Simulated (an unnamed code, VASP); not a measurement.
# Al2TeSe (Al2SeTe bilayer, AB): VASP beside the unnamed code

One calculation is typed for both programs; each brings its own data sets. How far apart do they land? Of the first pair: The structure shown is the start of the unnamed-code relaxation below; VASP solves that cell, so the two are compared at the walk's first step.

Calculated with the unnamed code; plane waves, with VASP 6.6.1 beside it; PBE with D3(BJ).

## 1. The starting structure

The cell holds 8 atoms: 2 Te, 4 Al and 2 Se. Cell: a = 3.947 Å, b = 3.947 Å, c = 55.771 Å, α = 90.0°, β = 90.0°, γ = 120.0°. Vacuum lies along c.

## 2. The unnamed code: relaxation, PBE with D3(BJ)

The unnamed code runs on its default PAW (the set named soft_2) files.

The two programs are compared at the cell with which this relaxation starts, whose forces are those of its first step.

The input, input.yaml:

```yaml
crystal:
  lattice:
    - [3.9468, 0.0, 0.0]
    - [-1.9734, 3.4180290637, 0.0]
    - [0.0, 0.0, 55.7710329588]
  atoms:
    - { symbol: Te, position: [0.3333333333, 0.6666666667, 0.3890908748] }
    - { symbol: Al, position: [0.0, 0.0, 0.4122759302] }
    - { symbol: Al, position: [0.0, 0.0, 0.4556676314] }
    - { symbol: Se, position: [0.3333333333, 0.6666666667, 0.4713112719] }
    - { symbol: Te, position: [0.6666666667, 0.3333333333, 0.5286887281] }
    - { symbol: Al, position: [0.3333333333, 0.6666666667, 0.5518737835] }
    - { symbol: Al, position: [0.3333333333, 0.6666666667, 0.5952654848] }
    - { symbol: Se, position: [0.6666666667, 0.3333333333, 0.6109091252] }
  periodic: [true, true, false]
kpoints:
  mp_grid: { grid: [12, 12, 1] }
hamiltonian:
  xc: pbe
  dispersion: d3bj
scf:
  occupations: { method: fermi_dirac, width: 0.05 }
  convergence: { dr2_threshold: 1.0e-09 }
relax:
  f_tol: 0.004
  max_steps: 90
  cell: {}
output:
  write_potential: true
  write_density: true
  volumetric_format: npy
```

Run with:

```console
$ dft run input.yaml --threads 4 --pin off --max-ram 6144MiB --backend cpu --events-out ev --progress --plain --runs-dir out
```

Numbers of over 12 decimals in the logs are rounded to 6 here.

Log:

```text
Warning: relax.cell: scf.convergence.dr2_threshold = 1e-9 eV is looser than the 1.59851940202e-10 eV advised for a relaxation that steers and ends on the stress (1e-10 eV for each atom of the cell: 8, times the square of relax.cell.stress_2d_tol = 0.05 N/m over 22.4 Å (the atoms' height at the walk's start and 5 Å past either face), 2.235e-2 GPa, over a crystal's default 0.05). What an SCF threshold leaves in a stress goes as its square root, and in the free energy as the threshold itself, and one threshold admits the most on a small cell: [figures from the program's tests cut] Set scf.convergence.dr2_threshold to 1.59851940202e-10 eV or tighter. [rest of the remark cut]
Engine: dft, x86_64-unknown-linux-gnu
Pseudopotentials: kind: paw
Pseudopotential: Te, paw, valence charge 16, recommended cutoff 420 eV (normal), Te.paw
Pseudopotential: Al, paw, valence charge 3, recommended cutoff 420 eV (normal), Al.paw
Pseudopotential: Se, paw, valence charge 16, recommended cutoff 420 eV (normal), Se.paw
Functional definition: PBE
  parameter kappa = 0.804
  parameter beta = 0.066725
  exchange = pbe_x(kappa = kappa, mu = beta*pi^2/3)
  correlation = pbe_c(beta = beta)
Crystal: 8 atoms, lattice volume = 752.367 Å³
Basis set: ecut = 420 eV, 14899 PW (Γ), exchange–correlation on 54×54×750 points (8 copies of the dense FFT grid, shifted against one another)
Bands: 46, of which v1, the nominal top of the filled ones, is band 38 counted from 1 (37 counted from 0)
Symmetry: 6 space group operations
Space group: P3m1 (ITA 156), of the structure as read, at distance tolerance 9.1e-5 Å
k-points: 19 of 144 (time reversal used)
Non-local potential: Te, projectors of the file, l = 0: 2, l = 1: 2, l = 2: 2, l = 3: 2
Non-local potential: Al, projectors of the file, l = 0: 2, l = 1: 2, l = 2: 1
Non-local potential: Se, projectors of the file, l = 0: 2, l = 1: 2, l = 2: 3, l = 3: 1
PAW form: soft (Blöchl's): semilocal exchange-correlation on the pseudo side does not see the compensation charge
PAW one-centre angular grid: Te, 590 points (default); XC on 64 Gauss nodes
PAW one-centre angular grid: Al, 110 points (default); XC on 64 Gauss nodes
PAW one-centre angular grid: Se, 590 points (default); XC on 64 Gauss nodes
Initial density: superposition of atomic densities (neutral atoms: chi_scale 0, normalization atom), corrected by the library's trained network
Initial wavefunctions: pseudopotential atomic-orbital guess
Functional: x = pbe(κ = 0.804, μ = 0.219515), c = pbe(β = 0.066725)
SCF iter   1: F=—  HF=-27053.866598 eV  |F-HF|=—  |Δ(HF+E_count)|=         —  Δρ=1.15e-3  dr2=1.75e-1  ethr=1.77e-3  ⟨swp⟩=15.6  Hψ=5393  notcnv=0  defer=2
preconditioner: auto → Resta (q_TF=auto, 1.862 Å⁻¹)  ε∞=1.9  [insulator: Δε(μ)=0.819 eV  Ē_g=8.430 eV  σ=0.050 eV  W_gap=1.00  n_scr=62 (ndim 8)  ℏωp=8.1 eV  f_vac=0.706  D(μ)=0.00/eV (n_scr^D=0)  ε∞_Penn≈1.9  vacuum switching on, ρ_ref=5.2e-3 e/Å³]
SCF iter   2: F=—  HF=-27053.866219 eV  |F-HF|=—  |Δ(HF+E_count)|=   3.79e-4  Δρ=1.35e-3  dr2=2.24e-1  ethr=2.31e-4  ⟨swp⟩=5.2  Hψ=1778  notcnv=0  defer=40
SCF iter   3: F=—  HF=-27053.840964 eV  |F-HF|=—  |Δ(HF+E_count)|=   2.53e-2  Δρ=4.77e-4  dr2=2.36e-3  ethr=2.31e-4  ⟨swp⟩=5.1  Hψ=1790  notcnv=0  defer=38
SCF iter   4: F=—  HF=-27053.840982 eV  |F-HF|=—  |Δ(HF+E_count)|=   1.79e-5  Δρ=2.09e-4  dr2=8.09e-4  ethr=3.11e-6  ⟨swp⟩=3.5  Hψ=1659  notcnv=0  defer=35
SCF iter   5: F=—  HF=-27053.841280 eV  |F-HF|=—  |Δ(HF+E_count)|=   2.99e-4  Δρ=9.73e-5  dr2=4.31e-4  ethr=1.06e-6  ⟨swp⟩=2.8  Hψ=1250  notcnv=0  defer=35
SCF iter   6: F=—  HF=-27053.841289 eV  |F-HF|=—  |Δ(HF+E_count)|=   9.01e-6  Δρ=4.02e-5  dr2=3.28e-5  ethr=5.67e-7  ⟨swp⟩=2.4  Hψ=1089  notcnv=0  defer=35
SCF iter   7: F=—  HF=-27053.841229 eV  |F-HF|=—  |Δ(HF+E_count)|=   6.00e-5  Δρ=1.50e-5  dr2=2.26e-6  ethr=4.32e-8  ⟨swp⟩=3.1  Hψ=1449  notcnv=0  defer=35
SCF iter   8: F=—  HF=-27053.841217 eV  |F-HF|=—  |Δ(HF+E_count)|=   1.20e-5  Δρ=4.47e-6  dr2=4.18e-7  ethr=2.97e-9  ⟨swp⟩=3.0  Hψ=1478  notcnv=0  defer=35
SCF iter   9: F=—  HF=-27053.841218 eV  |F-HF|=—  |Δ(HF+E_count)|=   3.36e-7  Δρ=1.36e-6  dr2=2.10e-8  ethr=5.49e-10  ⟨swp⟩=3.3  Hψ=1524  notcnv=0  defer=35
SCF iter  10: F=—  HF=-27053.841218 eV  |F-HF|=—  |Δ(HF+E_count)|=   3.20e-8  Δρ=4.16e-7  dr2=2.91e-9  ethr=2.76e-11  ⟨swp⟩=2.8  Hψ=1453  notcnv=0  defer=35
[...]
preconditioner: auto → Resta (q_TF=auto, 1.869 Å⁻¹)  ε∞=2.0  [insulator: Δε(μ)=1.356 eV  Ē_g=8.272 eV  σ=0.050 eV  W_gap=1.00  n_scr=50 (ndim 8)  ℏωp=8.2 eV  f_vac=0.690  D(μ)=0.00/eV (n_scr^D=0)  ε∞_Penn≈2.0  vacuum switching on, ρ_ref=5.0e-3 e/Å³]
[...]
SCF iter   5: F=—  HF=-27054.249273 eV  |F-HF|=—  |Δ(HF+E_count)|=   1.84e-5  Δρ=4.07e-6  dr2=2.92e-7  ethr=3.83e-9  ⟨swp⟩=3.0  Hψ=1423  notcnv=0
SCF iter   6: F=—  HF=-27054.249273 eV  |F-HF|=—  |Δ(HF+E_count)|=   7.43e-9  Δρ=1.70e-6  dr2=1.30e-7  ethr=3.84e-10  ⟨swp⟩=3.0  Hψ=1400  notcnv=0
SCF iter   7: F=—  HF=-27054.249273 eV  |F-HF|=—  |Δ(HF+E_count)|=   5.56e-9  Δρ=7.95e-7  dr2=1.16e-8  ethr=1.71e-10  ⟨swp⟩=2.7  Hψ=1250  notcnv=0
SCF iter   8: F=-27054.249273 eV  HF=-27054.249273 eV  |F-HF|=1.58e-9  |Δ(HF+E_count)|=   2.25e-9  Δρ=3.51e-7  dr2=8.52e-10  ethr=1.32e-12  ⟨swp⟩=9.9  Hψ=6552  notcnv=0
SCF 7 converged in 8 iterations: F = -27054.249273 eV  dr2 = 8.52e-10
relax step   7: F+E_penalty+E_count = -27054.24927277 eV  Δ(F+E_penalty+E_count) = -1.219e-4 eV  max|allowed force component| = 2.336e-4 eV/Å  Δτ_max = 0.0031 Å  P = -0.002 N/m  Ω = 735.019 Å³  energy of the carried Pulay correction = +8.288e-4 eV  fix = [c, alpha, beta]  reactions: c -0.000 N/m  (8 SCF iters, accepted)
Initial wavefunctions: pseudopotential atomic-orbital guess (no wavefunctions were taken with the density)
iter 1 solved again at ethr=9.18e-7 eV; its pass at ethr=3.10e-3 eV (dr2=6.98e-4 eV) is discarded
SCF iter   1: F=—  HF=-27054.248631 eV  |F-HF|=—  |Δ(HF+E_count)|=         —  Δρ=8.74e-6  dr2=1.17e-7  ethr=9.18e-7  ⟨swp⟩=5.3  Hψ=8237  notcnv=0
eigensolver tolerance schedule: the retry pair's looser diagonalisation over-reported the residual by 5956.49 of it (diagonalisation noise at an unbounded share of the residual, at the tolerance the schedule requests for it); recorded, not acted on — ethr = c·dr2/N_el stays at c = 1.0e-1
preconditioner: auto → Resta (q_TF=auto, 1.869 Å⁻¹)  ε∞=2.0  [insulator: Δε(μ)=1.351 eV  Ē_g=8.272 eV  σ=0.050 eV  W_gap=1.00  n_scr=50 (ndim 8)  ℏωp=8.2 eV  f_vac=0.690  D(μ)=0.00/eV (n_scr^D=0)  ε∞_Penn≈2.0  vacuum switching on, ρ_ref=5.0e-3 e/Å³]
SCF iter   2: F=—  HF=-27054.248532 eV  |F-HF|=—  |Δ(HF+E_count)|=   9.95e-5  Δρ=4.34e-6  dr2=8.39e-8  ethr=1.54e-10  ⟨swp⟩=5.3  Hψ=2845  notcnv=0
SCF iter   3: F=—  HF=-27054.248532 eV  |F-HF|=—  |Δ(HF+E_count)|=   1.52e-7  Δρ=2.08e-6  dr2=6.66e-8  ethr=1.10e-10  ⟨swp⟩=3.5  Hψ=1712  notcnv=0
SCF iter   4: F=—  HF=-27054.248532 eV  |F-HF|=—  |Δ(HF+E_count)|=   2.94e-8  Δρ=8.11e-7  dr2=1.58e-8  ethr=8.76e-11  ⟨swp⟩=2.1  Hψ=1016  notcnv=0
SCF iter   5: F=-27054.248532 eV  HF=-27054.248532 eV  |F-HF|=1.17e-9  |Δ(HF+E_count)|=   2.82e-9  Δρ=4.12e-7  dr2=6.71e-10  ethr=1.32e-12  ⟨swp⟩=15.5  Hψ=7152  notcnv=0
SCF 8 converged in 5 iterations: F = -27054.248532 eV  dr2 = 6.71e-10
relax step   8: F+E_penalty+E_count = -27054.24853173 eV  Δ(F+E_penalty+E_count) = +7.410e-4 eV  max|allowed force component| = 2.274e-4 eV/Å  Δτ_max = 0.0000 Å  P = -0.010 N/m  Ω = 735.019 Å³  fix = [c, alpha, beta]  reactions: c -0.000 N/m  stress off target by 1.00e-2 N/m on what of the cell is left free  SCF on the basis re-selected at this cell (its energy is not comparable with the rows above)  (5 SCF iters)
basis re-selected at this cell: Δ(F+E_penalty+E_count) = +7.410e-4 eV, ΔP = -0.008 N/m vs the last step (what re-selecting the basis moved, of the pressure what is left beyond the Pulay correction that the steps carried, after the strain that the cell walked since its last selection, with what the two solves' SCF thresholds leave and, on support functions, any second-order correction that the steps lacked; it is no m [...]
SCF converged after 5 iterations
Free energy (F): -27054.248532 eV
Harris-Foulkes:  -27054.248532 eV  (|F-HF|=1.17e-9)
Internal energy: -27054.248532 eV  (E = F + TS)
E sigma→0 (E₀):  -27054.248532 eV
Entropy (-TS):   -0.000000 eV (-0.000 meV/atom)
Fermi energy:    -4.531641 eV
--- Per-component energies (eV) ---
  E_band       = -2241.299808
  E_kinetic    = 686.875770
  E_local      = -342221.097865  (includes V_loc(G=0)·N_el)
  E_nonlocal   = -1769.377818
  E_hartree    = 170958.746013
  E_xc         = -613.949928
  E_vxc        = -517.695316  (∫ρ·V_xc dr)
  E_paw        = -15017.271290  (= ΣΔE_a)
  E_vpaw       = -337.495599  (= ΣTr[D̂ρ^β])
  E_aug_tail   = -0.001578  (compensation charges beyond the density's cutoff)
  E_ewald      = 160923.921255
  E_disp       = -2.093092  (pairwise vdW)
  E_smearing   = -0.000000  (= −TS)
  E_closure    = -0.000000  (closes the sum)
  Σ components = -27054.248532   (vs F -27054.248532, Δ=0.00e0)
--- Forces (eV/Å), atoms counted from 1 ---
  atom   1  Te    -0.00000000     0.00000000     0.00014922
  atom   2  Al    -0.00000000    -0.00000000     0.00003630
  atom   3  Al    -0.00000000    -0.00000000     0.00008487
  atom   4  Se     0.00000000     0.00000000     0.00022817
  atom   5  Te    -0.00000000     0.00000000    -0.00007252
  atom   6  Al    -0.00000000    -0.00000000    -0.00008040
  atom   7  Al    -0.00000000    -0.00000000    -0.00021703
  atom   8  Se     0.00000000     0.00000000    -0.00012269
  max |Σ_I F_I| component: 5.92e-6 eV/Å
--- 2D stress c σ (N/m, compression-positive) ---
       -0.010017      -0.000000      -0.000000
       -0.000000      -0.010017       0.000000
       -0.000000       0.000000      -0.000000
  P = ½ c Tr σ = -0.0100 N/m
--- Band table (eV; the first three rows and the last of 19) ---
  k-point 0: bands = [... 34 lower, -5.3169, -5.3144, -5.2212, -5.2212, -3.4377, -3.1097, -1.7433, -1.5375, ... 4 higher]
  k-point 1: bands = [... 34 lower, -5.6868, -5.4540, -5.3570, -5.2671, -3.0285, -2.7533, -1.6432, -1.5031, ... 4 higher]
  k-point 2: bands = [... 34 lower, -5.7969, -5.7794, -5.6800, -5.3111, -2.6315, -2.4250, -2.0827, -1.8581, ... 4 higher]
  k-point 18: bands = [... 34 lower, -6.9352, -6.8361, -6.7860, -6.6236, -3.6758, -3.5852, -2.0030, -1.9661, ... 4 higher]
  the weakly bound empty levels are not read free of the cell's end (no_gap_told)
--- Relaxed structure (7 steps of the walk, 6 accepted, 1 SCFs on fresh bases) ---
  F+E_penalty+E_count = -27054.24853173 eV   max|allowed force component| = 2.274e-4 eV/Å   (the final SCF, on the basis selected at the relaxed cell)
  cell:  # Å, volume = 735.0190 Å³
    - [3.901033, 0, 0]
    - [-1.950516, 3.378394, 0]
    - [0, 0, 55.7710329588]
  atoms:
    - { symbol: Te, position: [0.333333, 0.666667, 0.381077] }
    - { symbol: Al, position: [-3.061436080553974e-17, -3.238150488543893e-17, 0.405591] }
    - { symbol: Al, position: [-2.6277489030188733e-17, -3.238150488543892e-17, 0.451376] }
    - { symbol: Se, position: [0.333333, 0.666667, 0.470980] }
    - { symbol: Te, position: [0.666667, 0.333333, 0.530334] }
    - { symbol: Al, position: [0.333333, 0.666667, 0.554833] }
    - { symbol: Al, position: [0.333333, 0.666667, 0.600632] }
    - { symbol: Se, position: [0.666667, 0.333333, 0.620261] }
```

Elapsed: 1.9 min, on 4 threads of Intel Xeon Platinum 8375C at 2.90GHz (Ice Lake), shared host; peak memory 1.5 GiB.

[end of part 1 of 2]

[Lines on the potential files, build, host, timing and source positions are cut from VASP's logs without a mark.]

[Logs are printed without paths, hosts, clocks, repeated set-up lines and the standing remarks that a program may print on its own settings, such as how far it seeks lower states.]

[Hosts, paths, dates, database ids (printed as entryN), source tags and the programs' standing remarks are cut or masked in the printed files.]

[VASP runs that did not converge can be left out without a line of their own.]
